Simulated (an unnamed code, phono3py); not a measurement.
# Scattering channels in LaTlS2 (hypothetical, P6_3/mmc), one at a time

The second- and third-order constants of LaTlS2 (hypothetical) come from an earlier supercell run; what does phono3py make of them? The crystal structure is hypothetical: it was made by swapping elements on a known structure type.

Main program and level: the unnamed code and phono3py 4.10.0; DFT LDA, scalar-relativistic, plane waves, PAW; PAW set soft_1, in the first sound run; inputs show where later runs differ.

## (1) The structure

It takes space group P6_3/mmc (No. 194, hexagonal). Conventional cell: a = 4.173 Å, b = 4.173 Å, c = 14.381 Å, α = 90.00°, β = 90.00°, γ = 120.00°. Nearest to La lie 6 S at 2.85 Å. Tl has 6 S at 3.18 Å nearest. Nearest to S lie 3 La at 2.85 Å and 3 Tl at 3.18 Å. Farther neighbours and most contacts between anions are not listed.

## (2) The earlier run that gave the force constants

input.yaml

```yaml
crystal:
  lattice:
    - [4.1733207197, -2.9124e-06, 0.0]
    - [-2.0866578377, 3.6142032176, 0.0]
    - [0.0, 0.0, 14.3813434849]
  atoms:
    - { symbol: La, position: [0.0, 0.0, 0.5] }
    - { symbol: La, position: [0.0, 0.0, 0.0] }
    - { symbol: Tl, position: [0.6666666667, 0.3333333333, 0.75] }
    - { symbol: Tl, position: [0.3333333333, 0.6666666667, 0.25] }
    - { symbol: S, position: [0.3333333333, 0.6666666667, 0.8947127123] }
    - { symbol: S, position: [0.6666666667, 0.3333333333, 0.3947127123] }
    - { symbol: S, position: [0.3333333333, 0.6666666667, 0.6052872877] }
    - { symbol: S, position: [0.6666666667, 0.3333333333, 0.1052872877] }
kpoints:
  mp_grid: { grid: [9, 9, 2] }
hamiltonian:
  xc: lda
  pseudopotentials: { kind: paw, paw: { folder: soft_1 }, xc_functional: pbe }
scf:
  occupations: { method: fixed }
  lower_state_search: "off"
output:
  eigenvalues: true
phonons:
  method: fd
  dielectric: true
  supercell: [3, 3, 1]
  temperatures: { t_max: 1000, t_step: 50 }
  qpath:
    path:
      - [[0.0, 0.0, 0.0], [0.5, 0.0, 0.0], [0.33333333, 0.33333333, 0.0], [0.0, 0.0, 0.0], [0.0, 0.0, 0.5], [0.5, 0.0, 0.5], [0.33333333, 0.33333333, 0.5], [0.0, 0.0, 0.5]]
      - [[0.5, 0.0, 0.5], [0.5, 0.0, 0.0]]
      - [[0.33333333, 0.33333333, 0.0], [0.33333333, 0.33333333, 0.5]]
    npoints: 10
  third_order: { supercell: [3, 3, 1], pair_cutoff: 5.399 }
  lattice_thermal_conductivity:
    qmesh: [13, 13, 3]
    temperatures: [100.0, 150.0, 200.0, 300.0, 400.0, 500.0, 600.0, 800.0]
    isotope_mass_variance:
      - { species: La, variance: 4.653e-08 }
      - { species: S, variance: 0.0001651 }
      - { species: Tl, variance: 1.996e-05 }
```

Started as:

```console
$ dft run input.yaml --threads 18 --pin off --max-ram 92160MiB --backend cuda --events-out ev --progress --plain --runs-dir out --max-vram 78GiB
```

The job ended after 22 min (1 × NVIDIA GB200 with 18 threads of Arm Neoverse V2, shared host; peak memory 4.8 GiB; 3 h of CPU time).

Numbers from this step:

- highest frequency: 272.5 cm⁻¹
- κ at 300 K (relaxation time): 2.41 W/m/K
- κ at 300 K (full solution): 2.435 W/m/K
- dipole term: run
- third-order blocks: 2408

## (3) Relaxation-time solution

The base run: each mode relaxes on its own with natural isotopes, and rates are split into normal and umklapp parts.

This step: DFT LDA, scalar-relativistic, plane waves, PAW; PAW set soft_1; phono3py on the unnamed code's force constants (phono3py 4.10.0).

phono3py.yaml

```yaml
phono3py:
  version: "4.10.0"
  frequency_unit_conversion_factor: 15.633302
  symmetry_tolerance: 1.00000e-05

physical_unit:
  atomic_mass: "AMU"
  length: "angstrom"

space_group:
  type: "P6_3/mmc"
  number: 194
  Hall_symbol: "-P 6c 2c"

primitive_matrix:
- [  1.000000000000000,  0.000000000000000,  0.000000000000000 ]
- [  0.000000000000000,  1.000000000000000,  0.000000000000000 ]
- [  0.000000000000000,  0.000000000000000,  1.000000000000000 ]

supercell_matrix:
- [   3,   0,   0 ]
- [   0,   3,   0 ]
- [   0,   0,   1 ]

# [primitive_cell block left out]
unit_cell:
  lattice:
  - [     4.173320719699910,    -0.000002912363982,     0.000000000000000 ] # a
  - [    -2.086657837668762,     3.614203217582070,     0.000000000000000 ] # b
  - [     0.000000000000000,     0.000000000000000,    14.381343484900000 ] # c
  points:
  - symbol: La # 1
    coordinates: [  0.000000000000000,  0.000000000000000,  0.500000000000000 ]
    mass: 138.905470
    reduced_to: 1
  - symbol: La # 2
    coordinates: [  0.000000000000000,  0.000000000000000,  0.000000000000000 ]
    mass: 138.905470
    reduced_to: 2
  - symbol: Tl # 3
    coordinates: [  0.666666666666667,  0.333333333333333,  0.750000000000000 ]
    mass: 204.380000
    reduced_to: 3
  - symbol: Tl # 4
    coordinates: [  0.333333333333333,  0.666666666666667,  0.250000000000000 ]
    mass: 204.380000
    reduced_to: 4
  - symbol: S # 5
    coordinates: [  0.333333333333333,  0.666666666666667,  0.894712712300000 ]
    mass: 32.060000
    reduced_to: 5
  - symbol: S # 6
    coordinates: [  0.666666666666667,  0.333333333333333,  0.394712712300000 ]
    mass: 32.060000
    reduced_to: 6
  - symbol: S # 7
    coordinates: [  0.333333333333333,  0.666666666666667,  0.605287287700000 ]
    mass: 32.060000
    reduced_to: 7
  - symbol: S # 8
    coordinates: [  0.666666666666667,  0.333333333333333,  0.105287287700000 ]
    mass: 32.060000
    reduced_to: 8

# [supercell block left out]
phonon_supercell_matrix:
- [   3,   0,   0 ]
- [   0,   3,   0 ]
- [   0,   0,   1 ]

# [phonon_primitive_cell block left out]
# [phonon_supercell block left out]
nac:
  born_effective_charge:
  - # 1 (La)
    - [  4.278569657439624,  0.000000000000000,  0.000000000000000 ]
    - [  0.000000000000000,  4.278569657439622,  0.000000000000000 ]
    - [  0.000000000000000,  0.000000000000000,  2.918769503143174 ]
  - # 2 (La)
    - [  4.278569657439625,  0.000000000000000,  0.000000000000000 ]
    - [  0.000000000000000,  4.278569657439622,  0.000000000000000 ]
    - [  0.000000000000000,  0.000000000000000,  2.918769503143174 ]
  - # 3 (Tl)
    - [  1.577894550712589,  0.000000000000000,  0.000000000000000 ]
    - [  0.000000000000000,  1.577894550712589,  0.000000000000000 ]
    - [  0.000000000000000,  0.000000000000000,  2.982169088782337 ]
  - # 4 (Tl)
    - [  1.577894550712589,  0.000000000000000,  0.000000000000000 ]
    - [  0.000000000000000,  1.577894550712589,  0.000000000000000 ]
    - [  0.000000000000000,  0.000000000000000,  2.982169088782337 ]
  - # 5 (S)
    - [ -2.928232104076107,  0.000000000000000,  0.000000000000000 ]
    - [  0.000000000000000, -2.928232104076105,  0.000000000000000 ]
    - [  0.000000000000000,  0.000000000000000, -2.950469295962756 ]
  - # 6 (S)
    - [ -2.928232104076107,  0.000000000000000,  0.000000000000000 ]
    - [  0.000000000000000, -2.928232104076106,  0.000000000000000 ]
    - [  0.000000000000000,  0.000000000000000, -2.950469295962755 ]
  - # 7 (S)
    - [ -2.928232104076107,  0.000000000000000,  0.000000000000000 ]
    - [  0.000000000000000, -2.928232104076106,  0.000000000000000 ]
    - [  0.000000000000000,  0.000000000000000, -2.950469295962756 ]
  - # 8 (S)
    - [ -2.928232104076107,  0.000000000000000,  0.000000000000000 ]
    - [  0.000000000000000, -2.928232104076106,  0.000000000000000 ]
    - [  0.000000000000000,  0.000000000000000, -2.950469295962755 ]
  dielectric_constant:
    - [  7.478547143274753,  0.000000000000000,  0.000000000000000 ]
    - [  0.000000000000000,  7.478547143274750,  0.000000000000000 ]
    - [  0.000000000000000,  0.000000000000000,  7.695830925135169 ]
  unit_conversion_factor: 14.399645
```

Started as:

```console
$ phono3py phono3py.yaml --mesh 13 13 3 --br --isotope --nu --ts 100 150 200 300 400 500 600 800
```

The program printed:

```text
Rust backend (phonors) using rayon (8 threads).
Running in phono3py.load mode.
Spglib version 2.8.0
----------------------------- General settings -----------------------------
Run mode: conductivity-RTA
HDF5 data compression filter: gzip
Crystal structure was read from "phono3py.yaml".
Supercell (dim): [3 3 1]
Phonon supercell (dim-fc2): [3 3 1]
Primitive matrix:
  [1. 0. 0.]
  [0. 1. 0.]
  [0. 0. 1.]
Spacegroup: P6_3/mmc (194)
Use -v option to watch primitive cell, unit cell, and supercell structures.
NAC parameters were read from "phono3py.yaml".
fc3 was read from "fc3.hdf5".
fc2 was read from "fc2.hdf5".
----------------------------- Force constants ------------------------------
Max drift of fc3: -0.00000400 (xxz) -0.00000400 (xxz) -0.00000400 (xzx)
Max drift of fc2: 0.00000800 (zz) 0.00000800 (zz)
--------------------------- Calculation settings ---------------------------
Non-analytical term correction (NAC): True
NAC unit conversion factor:  14.39964
BZ integration: Tetrahedron-method
Temperature:  100.0  150.0  200.0  300.0  400.0 ... 800.0
Cutoff frequency: 0.01
Mesh sampling: [ 13 13 3 ]
Generating grid system ... [ 13 13 3 ]
fc3-r2q-transformation over three atoms: True
--------------------------- Phonon calculations ----------------------------
Use NAC by Gonze et al. (no real space sum in current implementation)
  PRB 50, 13035(R) (1994), PRB 55, 10355 (1997)
  G-cutoff distance: 0.69, Number of G-points: 289, Lambda: 0.20
Running harmonic phonon calculations...
-------------------- Lattice thermal conductivity (RTA) --------------------
Running heat capacity calculations...
Running velocity calculations...
Running isotope scattering calculations with tetrahedron method...
======================= Grid point 0 (1/42) =======================
q-point: ( 0.00  0.00  0.00)
Boundary mean free path (millimeter): 1000.000
Mass variance parameters: 4.65e-08 4.65e-08 2.00e-05 2.00e-05 1.65e-04 1.65e-04 1.65e-04 1.65e-04
Number of triplets: 42
Frequency     group velocity (x, y, z)     |gv|
  -0.002   (   0.000    0.000    0.000)    0.000
   0.002   (   0.000    0.000    0.000)    0.000
   0.003   (   0.000    0.000    0.000)    0.000
   1.093   (   0.000    0.000    0.000)    0.000
   1.093   (   0.000    0.000    0.000)    0.000
   1.240   (   0.000    0.000    0.000)    0.000
   1.240   (   0.000    0.000    0.000)    0.000
   1.574   (   0.000    0.000    0.000)    0.000
   1.574   (   0.000    0.000    0.000)    0.000
   2.041   (   0.000    0.000    0.000)    0.000
   2.230   (   0.000    0.000    0.000)    0.000
   2.295   (   0.000    0.000    0.000)    0.000
   5.464   (   0.000    0.000    0.000)    0.000
   5.464   (   0.000    0.000    0.000)    0.000
   5.515   (   0.000    0.000    0.000)    0.000
   5.515   (   0.000    0.000    0.000)    0.000
[...]
======================= Grid point 1 (2/42) =======================
q-point: ( 0.08  0.00  0.00)
Boundary mean free path (millimeter): 1000.000
Mass variance parameters: 4.65e-08 4.65e-08 2.00e-05 2.00e-05 1.65e-04 1.65e-04 1.65e-04 1.65e-04
Number of triplets: 98
Frequency     group velocity (x, y, z)     |gv|
[...]
[39 grid points left out]
======================= Grid point 239 (42/42) =======================
q-point: ( 0.31  0.31  0.33)
Boundary mean free path (millimeter): 1000.000
Mass variance parameters: 4.65e-08 4.65e-08 2.00e-05 2.00e-05 1.65e-04 1.65e-04 1.65e-04 1.65e-04
Number of triplets: 140
Frequency     group velocity (x, y, z)     |gv|
[...]
5.658   (   1.274    2.207    8.847)    9.206
   5.764   (  -2.790   -4.832    7.690)    9.501
   5.886   (   1.711    2.963   -8.586)    9.243
   5.963   (  -1.284   -2.225   -7.643)    8.063
   6.232   (   1.569    2.718    2.345)    3.918
   6.237   (   1.105    1.914    1.844)    2.878
   7.308   (  -1.436   -2.488    3.483)    4.514
   7.388   (  -0.531   -0.920   -2.856)    3.047
=================== End of collection of collisions ===================
----------- Thermal conductivity (W/m-k) with tetrahedron method -----------
#  T(K)        xx         yy         zz         yz         xz         xy
  100.0       8.177      8.177      4.819     -0.000      0.000      0.000
  150.0       5.453      5.453      3.112     -0.000      0.000      0.000
  200.0       4.094      4.094      2.316     -0.000      0.000      0.000
  300.0       2.736      2.736      1.540     -0.000      0.000      0.000
  400.0       2.055      2.055      1.156     -0.000      0.000      0.000
  500.0       1.646      1.646      0.926     -0.000      0.000      0.000
  600.0       1.373      1.373      0.773     -0.000      0.000      0.000
  800.0       1.031      1.031      0.580     -0.000      0.000      0.000

Thermal conductivity related properties were written into
"kappa-m13133.hdf5".
Summary of calculation was written in "phono3py.yaml".
```

It took 7.9 s on 8 threads of Intel Xeon at 2.70GHz, shared host; peak memory 0.1 GiB; 48 s of CPU time.

Numbers from this step:

```yaml
kappa_at_300_k: 2.337 W/m/K
kappa_xx_yy_zz_at_300_k: 2.736, 2.736, 1.54 W/m/K
normal_share_of_three_phonon_scattering_at_300_k: 0.56
```

W/m/K. Kappa, by row:

```tsv
T (K)	xx	yy	zz	yz	xz	xy
100	8.177	8.177	4.819	0	0	0
150	5.453	5.453	3.112	0	0	0
200	4.094	4.094	2.316	0	0	0
300	2.736	2.736	1.54	0	0	0
400	2.055	2.055	1.156	0	0	0
500	1.646	1.646	0.9261	0	0	0
600	1.373	1.373	0.7725	0	0	0
800	1.031	1.031	0.5803	0	0	0
```

Lattice thermal conductivity against temperature:

```tsv
temperature (K)	xx (W/m/K)	zz (W/m/K)
100	8.18	4.82
150	5.45	3.11
200	4.09	2.32
300	2.74	1.54
400	2.06	1.16
500	1.65	0.926
600	1.37	0.772
800	1.03	0.580
```

Mean scattering rate at 300 K against frequency:

```tsv
frequency (THz)	normal (1/ps)	umklapp (1/ps)
0.17	0.0103	4.3e-4
0.51	0.0215	0.00544
0.85	0.0481	0.0306
1.19	0.0818	0.0638
1.53	0.048	0.0303
1.87	0.0844	0.0776
2.21	0.384	0.248
2.56	0.183	0.149
2.90	0.105	0.111
3.24	0.175	0.141
3.58	0.213	0.206
3.92	0.147	0.211
4.26	0.205	0.232
4.60	-	-
4.94	-	-
5.28	0.207	0.176
5.62	0.181	0.141
5.96	0.168	0.12
6.30	0.258	0.216
6.64	1.13	0.583
6.98	1.24	0.706
7.32	0.515	0.419
7.67	0.587	0.46
8.01	0.665	0.311
```

The base value at 300 K is 2.34 W/(m K).

The lattice thermal conductivity is 2.74 W/m/K at 300 K (xx), going as T^-1.0 above 200 K; 1.54 W/m/K at 300 K (zz), going as T^-1.0 above 200 K.

## (4) Two programs, one set of constants

This step: DFT LDA, scalar-relativistic, plane waves, PAW; PAW set soft_1 (unnamed code).

The unnamed code's figure includes its coherence part. Comparison, by row:

```tsv
T (K)	unnamed-code RTA (W/m/K)	phono3py RTA (W/m/K)	difference (%)
100	7.123	7.058	-0.91
150	4.737	4.673	-1.36
200	3.568	3.501	-1.88
300	2.41	2.337	-3.03
400	1.835	1.755	-4.32
500	1.491	1.406	-5.72
600	1.263	1.173	-7.14
800	0.9798	0.8808	-10.11
```

## (5) Without isotopes, third order supercell 3×3×1, supercell 3×3×1

Leaving out the isotope term shows how much the natural mass disorder scatters.

This step: DFT LDA, scalar-relativistic, plane waves, PAW; PAW set soft_1; phono3py on the unnamed code's force constants (phono3py 4.10.0).

phono3py.yaml is that of step 3.

Started as:

```console
$ phono3py phono3py.yaml --mesh 13 13 3 --br --ts 100 150 200 300 400 500 600 800
```

The program printed:

```text
[banner, memory and clock lines left out]
Rust backend (phonors) using rayon (8 threads).
Running in phono3py.load mode.
Spglib version 2.8.0
----------------------------- General settings -----------------------------
Run mode: conductivity-RTA
HDF5 data compression filter: gzip
Crystal structure was read from "phono3py.yaml".
Supercell (dim): [3 3 1]
Phonon supercell (dim-fc2): [3 3 1]
Primitive matrix:
  [1. 0. 0.]
  [0. 1. 0.]
  [0. 0. 1.]
Spacegroup: P6_3/mmc (194)
Use -v option to watch primitive cell, unit cell, and supercell structures.
NAC parameters were read from "phono3py.yaml".
fc3 was read from "fc3.hdf5".
fc2 was read from "fc2.hdf5".
----------------------------- Force constants ------------------------------
Max drift of fc3: -0.00000400 (xxz) -0.00000400 (xxz) -0.00000400 (xzx)
Max drift of fc2: 0.00000800 (zz) 0.00000800 (zz)
--------------------------- Calculation settings ---------------------------
Non-analytical term correction (NAC): True
NAC unit conversion factor:  14.39964
BZ integration: Tetrahedron-method
Temperature:  100.0  150.0  200.0  300.0  400.0 ... 800.0
Cutoff frequency: 0.01
Mesh sampling: [ 13 13 3 ]
Generating grid system ... [ 13 13 3 ]
fc3-r2q-transformation over three atoms: True
--------------------------- Phonon calculations ----------------------------
  PRB 50, 13035(R) (1994), PRB 55, 10355 (1997)
  G-cutoff distance: 0.69, Number of G-points: 289, Lambda: 0.20
Running harmonic phonon calculations...
-------------------- Lattice thermal conductivity (RTA) --------------------
Running heat capacity calculations...
Running velocity calculations...
======================= Grid point 0 (1/42) =======================
q-point: ( 0.00  0.00  0.00)
Boundary mean free path (millimeter): 1000.000
Number of triplets: 42
Frequency     group velocity (x, y, z)     |gv|
  -0.002   (   0.000    0.000    0.000)    0.000
   0.002   (   0.000    0.000    0.000)    0.000
   0.003   (   0.000    0.000    0.000)    0.000
   1.093   (   0.000    0.000    0.000)    0.000
   1.093   (   0.000    0.000    0.000)    0.000
   1.240   (   0.000    0.000    0.000)    0.000
   1.240   (   0.000    0.000    0.000)    0.000
   1.574   (   0.000    0.000    0.000)    0.000
   1.574   (   0.000    0.000    0.000)    0.000
   2.041   (   0.000    0.000    0.000)    0.000
   2.230   (   0.000    0.000    0.000)    0.000
   2.295   (   0.000    0.000    0.000)    0.000
   5.464   (   0.000    0.000    0.000)    0.000
   5.464   (   0.000    0.000    0.000)    0.000
   5.515   (   0.000    0.000    0.000)    0.000
   5.515   (   0.000    0.000    0.000)    0.000
[...]
======================= Grid point 1 (2/42) =======================
q-point: ( 0.08  0.00  0.00)
Boundary mean free path (millimeter): 1000.000
Number of triplets: 98
Frequency     group velocity (x, y, z)     |gv|
[...]
[39 grid points left out]
======================= Grid point 239 (42/42) =======================
q-point: ( 0.31  0.31  0.33)
Boundary mean free path (millimeter): 1000.000
Number of triplets: 140
Frequency     group velocity (x, y, z)     |gv|
[...]
5.658   (   1.274    2.207    8.847)    9.206
   5.764   (  -2.790   -4.832    7.690)    9.501
   5.886   (   1.711    2.963   -8.586)    9.243
   5.963   (  -1.284   -2.225   -7.643)    8.063
   6.232   (   1.569    2.718    2.345)    3.918
   6.237   (   1.105    1.914    1.844)    2.878
   7.308   (  -1.436   -2.488    3.483)    4.514
   7.388   (  -0.531   -0.920   -2.856)    3.047
=================== End of collection of collisions ===================
----------- Thermal conductivity (W/m-k) with tetrahedron method -----------
#  T(K)        xx         yy         zz         yz         xz         xy
  100.0       8.305      8.305      4.962     -0.000      0.000      0.000
  150.0       5.529      5.529      3.198     -0.000      0.000      0.000
  200.0       4.145      4.145      2.371     -0.000      0.000      0.000
  300.0       2.763      2.763      1.569     -0.000      0.000      0.000
  400.0       2.072      2.072      1.174     -0.000      0.000      0.000
  500.0       1.658      1.658      0.938     -0.000      0.000      0.000
  600.0       1.381      1.381      0.781     -0.000      0.000      0.000
  800.0       1.036      1.036      0.585     -0.000      0.000      0.000

Thermal conductivity related properties were written into
"kappa-m13133.hdf5".
Summary of calculation was written in "phono3py.yaml".
```

The job ended after 6.2 s (8 threads; peak memory 0.1 GiB).

This step gave:

```yaml
kappa_at_300_k: 2.365 W/m/K
kappa_xx_yy_zz_at_300_k: 2.763, 2.763, 1.569 W/m/K
```

W/m/K. Kappa, by row:

```tsv
T (K)	xx	yy	zz	yz	xz	xy
100	8.305	8.305	4.962	0	0	0
150	5.529	5.529	3.198	0	0	0
200	4.145	4.145	2.371	0	0	0
300	2.763	2.763	1.569	0	0	0
400	2.072	2.072	1.174	0	0	0
500	1.658	1.658	0.9378	0	0	0
600	1.381	1.381	0.781	0	0	0
800	1.036	1.036	0.5854	0	0	0
```

κ at 300 K goes from 2.34 in the base run to 2.37 W/(m K).

[end of part 1 of 5]

[Logs are printed without paths, hosts, clocks, repeated set-up lines and the standing remarks that a program may print on its own settings, such as how far it seeks lower states.]

[Hosts, paths, dates, database ids (printed as entryN), source tags and the programs' standing remarks are cut or masked in the printed files.]

[A step with changed settings may run another functional than the one named; its input shows which.]

[Pressures of single members of a volume series are the stress at the run's cutoff; with an incomplete basis they can lie off −dE/dV of the same runs, and they are not shown converged.]
